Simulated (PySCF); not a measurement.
Gas-phase reaction: 3 ethylsilane → 3 H2CSiH2 + 3 H2 + C3H6 (propylene)

Energies from PySCF, thermal terms from the rigid-rotor harmonic-oscillator model, ideal gas at 1 bar. † marks an energy on the PBE0/def2-TZVP geometry and frequencies; other levels use their own. MP2 and CCSD(T) freeze the core. All species are closed-shell singlets. H2CSiH2: computed as isolated molecules; such fragments, hydroxides, amides, oligomers or adducts are transient or little studied in the gas. MP2 isn't extrapolated to the basis-set limit; its ΔH°(298 K) is 762.5 kJ in def2-SVP and 727.2 kJ in def2-TZVPP. CCSD(T) isn't extrapolated to the basis-set limit; its ΔH°(298 K) is 730.7 kJ in def2-SVP and 706.3 kJ in def2-TZVPP. The harmonic model lacks anharmonicity and excited electronic states, which grow with temperature; levels with a mode under 35 cm⁻¹ are left out. Internal rotation in ethylsilane, C3H6 (propylene) is treated as a harmonic vibration of one conformer, which makes the entropy rough.

```csv
level,"ΔE electronic, kJ","ΔH°(298 K), kJ","ΔS°(298 K), J/K","ΔG°(1800 K), kJ"
BLYP/def2-TZVP†,669,591,497,-334
CCSD(T)/def2-SVP†,809,731,497,-195
CCSD(T)/def2-TZVPP†,784,706,497,-219
M06-2X/def2-TZVP†,801,723,497,-203
MP2/def2-TZVPP†,805,727,497,-198
PBE/def2-SVP,808,731,502,-202
r2SCAN/def2-TZVP†,796,718,497,-208
```
ΔH° is lowest at BLYP/def2-TZVP† and highest at PBE/def2-SVP. No reference value is set beside these.
